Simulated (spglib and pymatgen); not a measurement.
## BaPb$_{2}$BrF$_{5}$ in P4/nmm

Space group P4/nmm, origin choice 1 (No. 129); a = b = 6.0426 Å, c = 9.8740 Å, α = β = γ = 90.00°

```tsv
atom	site	symmetry	x	y	z
Ba	2a	-4m2	0.0000	0.0000	0.0000
Pb	2c	4mm	0.0000	0.5000	0.3215
Pb	2c	4mm	0.5000	0.0000	0.2760
Br	2b	-4m2	0.5000	0.5000	0.5000
F	2c	4mm	0.5000	0.0000	0.0404
F	8j	..m	0.2345	0.2655	0.1881
```

The cell is strained by +2 % along [001]; perpendicular directions and fractional coordinates are kept.

Question: What space group results, and how do the sites split?

Answer: Tetragonal, point group 4/mmm (order 16, from 16), Pearson symbol tP18. Geometry alone; nothing is said of energy. Sites in one of the equivalent settings:

Space group P4/nmm, origin choice 1 (No. 129); a = b = 6.0426 Å, c = 10.0715 Å, α = β = γ = 90.00°

| atom | site | symmetry | x | y | z |
|---|---|---|---|---|---|
| Ba | 2a | -4m2 | 0.0000 | 0.0000 | 0.0000 |
| Pb | 2c | 4mm | 0.0000 | 0.5000 | 0.3215 |
| Pb | 2c | 4mm | 0.5000 | 0.0000 | 0.2760 |
| Br | 2b | -4m2 | 0.5000 | 0.5000 | 0.5000 |
| F | 2c | 4mm | 0.5000 | 0.0000 | 0.0404 |
| F | 8j | ..m | 0.2345 | 0.2655 | 0.1881 |

The structure is the DFT-relaxed one (GGA, GGA+U or r2SCAN) of Materials Project entry mp-554116. By spglib and pymatgen, symprec 0.01 Å.
